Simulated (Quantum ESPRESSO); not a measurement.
Electric field gradients in Rb₂LiSbCl₆

```
LiRb2Cl6Sb
1.0
    0.00000     5.18023     5.18023
    5.18023     0.00000     5.18023
    5.18023     5.18023     0.00000
Rb Li Sb Cl
2 1 1 6
Cartesian
  7.77034   7.77034   7.77034
  2.59011   2.59012   2.59011
  5.18023   5.18023   5.18023
  0.00000   0.00000   0.00000
  2.63643   5.18023   5.18023
  7.72403   5.18023   5.18023
  5.18023   2.63643   5.18023
  5.18023   7.72403   5.18023
  5.18023   5.18023   2.63643
  5.18023   5.18023   7.72403
```
The geometry is a computed Materials Project entry, not a measured one. It is Rb2LiSbCl6 in Fm-3m; whether this form has been observed was not checked. Stability against distortions was not tested.

Principal values are ordered |Vxx| ≤ |Vyy| ≤ |Vzz|, η = (Vxx − Vyy)/Vzz, and C_Q = eQVzz/h is given by its size. Cores are frozen. Against all-electron runs on small test molecules, this scheme's |Vzz| missed by −3 to −9 % on Cl. The structure is static (0 K, no zero-point motion).

Quadrupole moments taken as inputs (sizes, barn, from the tables of PySCF and pymatgen): ⁸⁵Rb 0.276, ⁷Li 0.0401, ¹²¹Sb 0.543, ³⁵Cl 0.0817.

Q: What do the calculations give at each independent site (field gradients by the PAW reconstruction of the field gradient on a scalar-relativistic PBE ground state (a modified build of Quantum ESPRESSO, JTH datasets), 25 Ha, k-mesh 4×4×4 through Γ)?

A: 
| site | site symmetry | Vzz (a.u.) | η_Q | ∣C_Q∣ (MHz) |
|---|---|---|---|---|
| Rb (atoms 1, 2) | -43m | 0 | – | 0 (⁸⁵Rb) |
| Li (atom 3) | m-3m | 0 | – | 0 (⁷Li) |
| Sb (atom 4) | m-3m | 0 | – | 0 (¹²¹Sb) |
| Cl (atoms 5, 6, 7, 8, 9, 10) | 4mm | 1.115 | 0.00 | 21.4 (³⁵Cl) |
